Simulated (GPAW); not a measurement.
# How 11 slabs and layers screen a field along the normal

A field along the normal induces a dipole p = αE. Dividing α by ε0 and the area gives a length. How does it compare with the thickness of the slab?

Set-up. GPAW 26.7.0, plane waves, PAW setups, PBE, a dipole layer in the vacuum; atoms fixed at places relaxed without an applied field with GPAW; α from a line through fields up to ±0.2 V/Å.

What came out:

| slab | outer nuclei apart (Å) | α/(ε0 A) (Å) | difference (Å) | gap on the mesh |
| --- | --- | --- | --- | --- |
| antimonene monolayer | 1.64 | 4.53 | +2.89 | yes |
| 1T-FeClI monolayer | 2.98 | 4.71 | +1.74 | no |
| 1T-TiSe2 monolayer | 3.10 | 5.32 | +2.22 | no |
| 1T-SbSBr monolayer | 3.31 | 5.05 | +1.74 | yes |
| 1T-SnBr2 monolayer | 3.31 | 4.75 | +1.43 | yes |
| 1T-NbTe2 monolayer | 3.72 | 6.38 | +2.66 | no |
| alpha-Ga2Se3 ferroelectric layer monolayer | 6.37 | 8.24 | +1.86 | yes |
| Bi2Te2S quintuple layer monolayer | 7.08 | 9.41 | +2.32 | yes |
| Mg/Ag(110) | 7.32 | 10.69 | +3.38 | no |
| VGe2N4 monolayer | 7.44 | 8.41 | +0.97 | no |
| HfGe2N4 monolayer | 7.45 | 8.42 | +0.97 | yes |

**Reading.** The polarisable thickness runs from 4.53 to 10.69 Å. In the 5 slabs without a gap it exceeds the distance between the outer nuclei by 0.97 to 3.38 Å; for a full screen half of that is the mean height of the two image planes over the outer atoms. In the 6 gapped layers the excess is +0.97 to +2.89 Å. A dielectric of thickness t gives t(1 − 1/ε). By hand for HfGe2N4 monolayer: a field of 0.1 V/Å induces ε0 × 0.1 V/Å × 8.42 Å = 4.65×10⁻³ e Å per Å² of area, and a potential step of 0.84 V.

Caveats: This is the electronic response alone; ions that move would add to it in polar layers. A slab counts as gapped where its nearest levels on the mesh lie over 0.4 eV apart, which misjudges narrow gaps and semimetals. Only 2 of the runs were spin-polarised; the others may miss a magnetic state. Spin-polarised runs started from parallel moments; another order may lie lower. Layers with unlike faces were relaxed with their cell in a fully periodic cell without the dipole layer, so their atoms felt a small spurious field. A layer with an odd electron count is metallic without spin polarisation whatever its true state.

Wall times in the study that this comes from, which may hold more runs than are used here (GPAW), on shared hosts:

| run | level | formula | atoms | k-mesh | cutoff | hardware | runs | wall time |
| --- | --- | --- | --- | --- | --- | --- | --- | --- |
| relaxation | PBE | Sb; TiSe2; MgAg5 | 2 to 6 | 9×9 to 8×11 | 400 eV to 600 eV | 1 thread of Arm Neoverse V2 | 3 | 75 s to 27 min each |
| whole script | PBE | Sb; TiSe2; MgAg5 | 2 to 6 | 9×9 to 8×11 | 400 eV | 1 thread of Arm Neoverse V2 | 24 | 15 s to 11 min each |
| relaxation | PBE, spin-polarised | FeICl | 3 | 9×9 | 600 eV | 1 thread of Intel Xeon Platinum 8488C (Sapphire Rapids) | 1 | 8.9 min |
| whole script | PBE, spin-polarised | FeICl | 3 | 9×9 | 400 eV | 1 thread of Intel Xeon Platinum 8488C (Sapphire Rapids) | 8 | 39 s to 2.2 min each |
| relaxation | PBE | SbSBr | 3 | 9×9 | 600 eV | 1 thread of Arm Neoverse N1 | 1 | 14 min |
| whole script | PBE | SbSBr | 3 | 9×9 | 400 eV | 1 thread of Arm Neoverse N1 | 8 | 34 to 99 s each |
| relaxation | PBE | SnBr2 | 3 | 9×9 | 600 eV | 1 thread of AMD EPYC 9B14 (Zen 4) | 1 | 6 min |
| whole script | PBE | SnBr2 | 3 | 9×9 | 400 eV | 1 thread of AMD EPYC 9B14 (Zen 4) | 8 | 22 to 67 s each |
| relaxation | PBE | NbTe2; Ga2Se3 | 3 to 5 | 9×9 | 600 eV | 1 thread of Intel Xeon Platinum 8375C at 2.90GHz (Ice Lake) | 2 | 3.8 to 7.3 min each |
| whole script | PBE | NbTe2; Ga2Se3 | 3 to 5 | 9×9 | 400 eV | 1 thread of Intel Xeon Platinum 8375C at 2.90GHz (Ice Lake) | 16 | 15 to 72 s each |
| relaxation | PBE | Bi2Te2S | 5 | 9×9 | 600 eV | 1 thread of Intel Xeon Platinum 8488C (Sapphire Rapids) | 1 | 15 min |
| whole script | PBE | Bi2Te2S | 5 | 9×9 | 400 eV | 1 thread of Intel Xeon Platinum 8488C (Sapphire Rapids) | 8 | 33 s to 2 min each |
| relaxation | PBE, spin-polarised | VGe2N4 | 7 | 12×12 | 600 eV | 1 thread of Intel Xeon 6975P-C (Granite Rapids) | 1 | 25 min |
| whole script | PBE, spin-polarised | VGe2N4 | 7 | 12×12 | 500 eV | 1 thread of Intel Xeon 6975P-C (Granite Rapids) | 8 | 87 s to 5.6 min each |
| relaxation | PBE | HfGe2N4 | 7 | 12×12 | 600 eV | 1 thread of Intel Xeon Platinum 8581C at 2.30GHz (Emerald Rapids) | 1 | 12 min |
| whole script | PBE | HfGe2N4 | 7 | 12×12 | 500 eV | 1 thread of Intel Xeon Platinum 8581C at 2.30GHz (Emerald Rapids) | 8 | 46 s to 2.7 min each |
